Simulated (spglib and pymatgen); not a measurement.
```cif
data_As4Er4Ni2
_chemical_formula_sum 'Er4 Ni2 As4'
_space_group_name_H-M_alt 'P63/mmc'
_space_group_IT_number 194
_space_group_name_Hall '-P 6c 2c'
_cell_length_a 4.05308
_cell_length_b 4.05308
_cell_length_c 14.03118
_cell_angle_alpha 90.000
_cell_angle_beta 90.000
_cell_angle_gamma 120.000
loop_
_atom_site_label
_atom_site_type_symbol
_atom_site_symmetry_multiplicity
_atom_site_Wyckoff_symbol
_atom_site_fract_x
_atom_site_fract_y
_atom_site_fract_z
_atom_site_occupancy
Er1 Er 4 f 0.33333 0.66667 0.11759 1
Ni1 Ni 2 b 0.00000 0.00000 0.25000 1
As1 As 2 a 0.00000 0.00000 0.00000 1
As2 As 2 d 0.66667 0.33333 0.25000 1
```

Q: Do the factor-group analysis of the Γ-point phonons.

A: Point group 6/mmm, 10 atoms in the primitive cell, 30 modes. Γ = A1g + 3B1g + E1g + 3E2g + 4A2u + 2B2u + 4E1u + 2E2u. Acoustic: A2u + E1u. IR active: 3A2u + 3E1u. Raman active: A1g + E1g + 3E2g. Silent: 3B1g + 2B2u + 2E2u. (Labels as in phonopy's character tables, standard setting.)

Coordinates from mp-1087228 of the Materials Project (computed, not measured). Worked out with spglib and pymatgen to 0.01 Å.
